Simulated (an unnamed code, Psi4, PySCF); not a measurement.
Species: Be3, charge 0, multiplicity 1. SMILES: [Be]1[Be][Be]1
Geometry: optimised at B3LYP-D3(BJ)/def2-TZVP (unnamed code).

Property: vertical triplet-singlet gap, E(triplet) - E(singlet), in eV. Conventions: non-relativistic; 6-31G* and kin with 6d, 5d where marked; each state is the SCF solution reached for its charge and spin; no dispersion term unless named; UHF or UKS for open shells; spin-orbit terms left out; 6-311+G** with 5d. First-principles rows: single points at B3LYP-D3(BJ) geometries (unnamed code). Levels can end on unlike triplets.

```json
[
 {"level": "PBE/6-31G*", "program": "unnamed code", "vertical triplet-singlet gap, E(triplet) - E(singlet) (eV)": "0.56"},
 {"level": "PBE/6-311+G**", "program": "unnamed code", "vertical triplet-singlet gap, E(triplet) - E(singlet) (eV)": "0.55"},
 {"level": "B3LYP/STO-3G", "program": "unnamed code", "vertical triplet-singlet gap, E(triplet) - E(singlet) (eV)": "0.84"},
 {"level": "B3LYP/3-21G", "program": "unnamed code", "vertical triplet-singlet gap, E(triplet) - E(singlet) (eV)": "0.78"},
 {"level": "B3LYP/6-31G*", "program": "unnamed code", "vertical triplet-singlet gap, E(triplet) - E(singlet) (eV)": "0.76"},
 {"level": "B3LYP/6-311+G**", "program": "unnamed code", "vertical triplet-singlet gap, E(triplet) - E(singlet) (eV)": "0.75"},
 {"level": "M06-2X/6-31G* (5d)", "program": "PySCF", "vertical triplet-singlet gap, E(triplet) - E(singlet) (eV)": "0.69"},
 {"level": "wB97X-D/6-31G*", "program": "Psi4", "vertical triplet-singlet gap, E(triplet) - E(singlet) (eV)": "0.73"},
 {"level": "PBE0/def2-TZVPD", "program": "unnamed code", "vertical triplet-singlet gap, E(triplet) - E(singlet) (eV)": "0.51"}
]
```

No value to compare with is used here. The 8 habitual levels span 0.55 (PBE/6-311+G**) to 0.84 eV (B3LYP/STO-3G); PBE0/def2-TZVPD gives 0.51.

The levels are drawn from those run, B3LYP/6-31G* more often than the rest, none by its result; left out are runs that failed, that the program found above a lower state of the same kind, or whose <S^2> lies over 0.5 above the pure value.
